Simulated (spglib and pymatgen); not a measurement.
**Lu₅In₄ structure problem**

```
CELL_PARAMETERS angstrom
      9.03905     0.00000     0.00000
     -4.51953     7.82805     0.00000
      0.00000     0.00000     6.50687
ATOMIC_POSITIONS crystal
  Lu 0.33333 0.66667 0.50000
  Lu 0.66667 0.33333 0.50000
  Lu 0.66667 0.33333 0.00000
  Lu 0.33333 0.66667 0.00000
  Lu 0.28942 0.00000 0.75000
  Lu 0.71058 0.00000 0.25000
  Lu 0.28942 0.28942 0.25000
  Lu 0.71058 0.71058 0.75000
  Lu 0.00000 0.28942 0.75000
  Lu 0.00000 0.71058 0.25000
  In 0.00000 0.00000 0.50000
  In 0.00000 0.00000 0.00000
  In 0.62690 0.00000 0.75000
  In 0.37310 0.00000 0.25000
  In 0.62690 0.62690 0.25000
  In 0.37310 0.37310 0.75000
  In 0.00000 0.62690 0.75000
  In 0.00000 0.37310 0.25000
```

### Question
Compute the reciprocal basis b1, b2, b3 (a_i·b_j = 2π δ_ij).

### Answer
rows in 1/Å:
```
0.6951  0.4013  0.0000
0.0000  0.8027  0.0000
0.0000  0.0000  0.9656
```

Zone volume 0.5388 Å⁻³.

### Question
Reduce the Γ-centred 3×3×4 Monkhorst–Pack mesh by symmetry and time reversal: how many points are left?

### Answer
9 of 36.

The structure is the DFT-relaxed one (GGA, GGA+U or r2SCAN) of Materials Project entry mp-1210556. (spglib and pymatgen; tolerance 0.01 Å.)
